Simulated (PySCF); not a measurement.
Gas-phase reaction: 2 SiH2 + H2O = H2SiO + SiH4

Computed with PySCF and rigid-rotor harmonic-oscillator thermochemistry at 1 bar. † marks an energy on the PBE0/def2-TZVP geometry and frequencies. MP2 freezes the core. All species are closed-shell singlets. B3LYP is the form with VWN-RPA correlation. H2SiO: computed as isolated molecules; such fragments, hydroxides, amides, oligomers or adducts are transient or little studied in the gas. MP2 isn't extrapolated to the basis-set limit; its ΔH°(298 K) is -382.9 kJ in def2-SVP and -399.2 kJ in def2-TZVPP. The harmonic model lacks anharmonicity and excited electronic states, which grow with temperature; levels with a mode under 35 cm⁻¹ are left out.

```csv
level,"ΔE electronic, kJ","ΔH°(298 K), kJ","ΔS°(298 K), J/K","ΔG°(1600 K), kJ"
B3LYP/def2-TZVP†,-374,-370,-164,-109
BLYP/def2-TZVP†,-372,-369,-164,-108
M06-2X/def2-TZVP†,-365,-362,-164,-101
MP2/def2-SVP†,-387,-383,-164,-122
PBE/def2-TZVP†,-382,-379,-164,-118
```
ΔH° is lowest at MP2/def2-SVP† and highest at M06-2X/def2-TZVP†. No reference value is set beside these.
